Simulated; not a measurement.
# The perfect zigzag BP nanoribbon (N = 2, F edges), part 2 of 2

What gap, if any, does the zigzag BP nanoribbon (N = 2, F edges) have, and how does it change with the functional and under strain?

DFT PBE, plane waves, PAW; relaxation of a wire's period (the session's first sound run).

So far, band gap (eV): step 3 (bands of the perfect wire, PBE) 1.32; step 4 (levels at the same atoms, level LDA, cutoff 420 eV, LDA PBE) 1.25; step 5 (levels at the same atoms, level PBEsol, cutoff 420 eV, PBEsol PBE) 1.29; step 6 (levels at the same atoms, level r2SCAN, cutoff 500 eV, r2SCAN PBE) 1.54.

### 8. Strain along the wire, period over the relaxed period 0.97, k-mesh 1×1×19 (continued)

Step by step:

```tsv
step	energy less that of the first step (eV)	largest force component (eV/Å)
1	0.0000	0.6017
2	-0.0122	0.3367
3	-0.0157	0.0477
4	-0.0158	0.0205
5	-0.0158	0.0011
```

Forces are held to the 4 operations that the run works with; a distortion that breaks them can't arise in this run.

The atoms that moved most (Å):

```tsv
atom	dx	dy	dz	length
P3	0.028	0.000	0.000	0.028
F1	-0.025	0.000	0.000	0.025
B2	-0.025	0.000	0.000	0.025
F4	0.025	0.000	0.000	0.025
```

The relaxed structure:

```xyz
6
Lattice="13.7700 0.0000 0.0000 0.0000 7.0000 0.0000 0.0000 0.0000 3.1590" Properties=species:S:1:pos:R:3
F     3.5712    3.5000    0.0000
B     4.9082    3.5000    0.0000
P     8.5816    3.5000    0.0000
F    10.1746    3.5000    0.0000
P     5.8725    3.5000    1.5795
B     7.7421    3.5000    1.5795
```

Numbers from this step:

- band gap: 1.312 eV

The electronic bands at the labelled points (eV, zero at the Fermi level):

```tsv
point	up 15	up 16	up 17	up 18	down 15	down 16	down 17	down 18
Γ	-2.33	1.47	2.44	2.76	-2.33	1.47	2.44	2.76
halfway	-1.67	1.86	2.20	3.72	-1.67	1.86	2.20	3.72
Z	-0.72	0.92	1.02	1.04	-0.72	0.92	1.02	1.04
```

The gap is 1.31 eV, against 1.32 eV under PBE at the relaxed period, with no moment.

### 9. Strain along the wire, period over the relaxed period 1.1, k-mesh 1×1×17

The period is set to 1.1 times the relaxed one and the atoms relax within it: strain changes bond lengths and angles, which shifts the bands against each other. Against the first PBE run of this kind, the mesh along the wire has 17 points against 25.

The cell differs from the one that the last finished run ended in (c 3.159 → 3.582 Å).

Input file input.yaml:

```yaml
crystal:
  lattice:
    - [13.77, 0.0, 0.0]
    - [0.0, 7.0, 0.0]
    - [0.0, 0.0, 3.582376105]
  atoms:
    - { symbol: F, position: [0.261192279, 0.5, 0.0] }
    - { symbol: B, position: [0.358261139, 0.5, 0.0], spin: 0.5 }
    - { symbol: P, position: [0.621193246, 0.5, 0.0], spin: -0.5 }
    - { symbol: F, position: [0.737096531, 0.5, 0.0] }
    - { symbol: P, position: [0.426303959, 0.5, 0.5] }
    - { symbol: B, position: [0.562546893, 0.5, 0.5] }
magnetization:
  spin_polarized: true
kpoints:
  mp_grid: { grid: [1, 1, 17] }
  band_path: { path: ["Γ", Z], npoints: 50 }
scf:
  occupations: { method: fermi_dirac, width: 0.05 }
hamiltonian:
  xc: pbe
relax:
  max_steps: 40
  f_tol: 0.02
output:
  stress: true
```

Launch:

```
$ dft run input.yaml --threads 8 --pin off --max-ram 16384MiB --backend cpu --events-out ev --progress --plain --runs-dir out
```

The job ended after 9.8 s (8 threads of Intel Xeon Platinum 8488C (Sapphire Rapids), shared host; peak memory 0.97 GiB; 71 s of CPU time).

Step by step:

```tsv
step	energy less that of the first step (eV)	largest force component (eV/Å)
1	0.0000	1.0540
2	-0.0650	0.2807
3	-0.0666	0.1408
4	-0.0669	0.1257
5	-0.0672	0.0052
6	-0.0672	0.0048
```

The run keeps the 4 symmetry operations that it works with, so distortions that break them were not tested.

The atoms that moved most (Å):

```tsv
atom	dx	dy	dz	length
P3	-0.069	0.000	0.000	0.069
F1	0.069	0.000	0.000	0.069
B2	0.063	0.000	0.000	0.063
F4	-0.061	0.000	0.000	0.061
P5	-0.006	0.000	0.000	0.006
```

Final coordinates:

```xyz
6
Lattice="13.7700 0.0000 0.0000 0.0000 7.0000 0.0000 0.0000 0.0000 3.5824" Properties=species:S:1:pos:R:3
F     3.6654    3.5000    0.0000
B     4.9962    3.5000    0.0000
P     8.4848    3.5000    0.0000
F    10.0890    3.5000    0.0000
P     5.8643    3.5000    1.7912
B     7.7503    3.5000    1.7912
```

Numbers from this step:

```
energy at zero smearing : -3439.2151 eV
band gap                : 0.704 eV
```

The gap is 0.704 eV, against 1.32 eV under PBE at the relaxed period, with no moment.

### 10. A repeat with changed settings

This step: DFT LDA, plane waves, PAW; bands of a perfect wire at the PBE geometry; changed: scf.lower_state_search = "standard", scf.n_extra_bands = 16.

The atoms of the band run (LDA) are kept and the input is varied, to see whether the result depends on it.

Input file input.yaml:

```yaml
crystal:
  lattice:
    - [13.77, 0.0, 0.0]
    - [0.0, 7.0, 0.0]
    - [0.0, 0.0, 3.25670555]
  atoms:
    - { symbol: F, position: [0.261192279, 0.5, 0.0] }
    - { symbol: B, position: [0.358261139, 0.5, 0.0] }
    - { symbol: P, position: [0.621193246, 0.5, 0.0] }
    - { symbol: F, position: [0.737096531, 0.5, 0.0] }
    - { symbol: P, position: [0.426303959, 0.5, 0.5] }
    - { symbol: B, position: [0.562546893, 0.5, 0.5] }
kpoints:
  mp_grid: { grid: [1, 1, 19] }
  band_path: { path: ["Γ", Z], npoints: 50 }
scf:
  occupations: { method: fermi_dirac, width: 0.05 }
  lower_state_search: standard
  n_extra_bands: 16
hamiltonian:
  xc: lda
```

Run time: 2.8 s. Hardware: 8 threads; peak memory 0.88 GiB.

This step gave:

```yaml
band_gap: 1.252 eV
```

It took 2.8 s against 1.9 s for the run it varies.

The band gap stays within 0.2 % plus 0.001 of the run it varies.

Against step 4 (now other search for a lower state and other band count), the band gap stays at 1.25 eV and the free energy stays within 0.05 meV an atom.

### 11. A varied input

This step: DFT LDA, plane waves, PAW; bands of a perfect wire at the PBE geometry; changed: basis.ecutwfc = "22.0 Ry", crystal.symmetry = {"detect": false}.

input.yaml, as its differences from that of step 10:

```diff
@@ -12,2 +12,3 @@
     - { symbol: B, position: [0.562546893, 0.5, 0.5] }
+  symmetry: { detect: false }
 kpoints:
@@ -17,5 +18,5 @@
   occupations: { method: fermi_dirac, width: 0.05 }
-  lower_state_search: standard
-  n_extra_bands: 16
 hamiltonian:
   xc: lda
+basis:
+  ecutwfc: "22.0 Ry"
```

It took 1.4 s on 8 threads; peak memory 0.56 GiB.

Residual by cycle:

cycle, log10 residual and a bar from the least value:
```
        1       -0.6 ##############################
        2       -1.3 ###########################
        3       -2.4 #######################
        4       -3.0 #####################
        5       -4.6 ##############
        6       -5.1 ############
        7       -6.2 ########
        8       -7.0 #####
        9       -8.2
```

The run finished with changed settings (basis.ecutwfc = "22.0 Ry" and crystal.symmetry = {"detect": false}); it serves as a test.

### 12. Summary of results

```
cell length, PBE           : 3.257 Å
conductance, PBE           : 3.5e-11 G₀
gap, PBE                   : 1.32 eV
gap, LDA                   : 1.25 eV
gap, PBEsol                : 1.29 eV
gap, r2SCAN                : 1.54 eV
gap, period scaled by 0.97 : 1.31 eV
gap, period scaled by 1.1  : 0.704 eV
```

**Reading.** Under PBE the cell's length is 3.26 Å, no moment survives, and a gap of 1.32 eV makes it a semiconductor. At the relaxed period the wire is gapped under every functional, from 1.25 eV (LDA) to 1.54 eV (r2SCAN). Weak screening in one dimension makes quasiparticle gaps larger than the semilocal gaps, as a rule. Strain matters: under PBE the gap goes from 1.32 eV to 1.31 eV at 0.97 times the period and 0.704 eV at 1.1 times the period. Transport is coherent and elastic here: the atoms are frozen, so scattering by vibrations plays no part.

[Logs are printed without paths, hosts, clocks, repeated set-up lines and the standing remarks that a program may print on its own settings, such as how far it seeks lower states.]

[Hosts, paths, dates, database ids (printed as entryN), source tags and the programs' standing remarks are cut or masked in the printed files.]
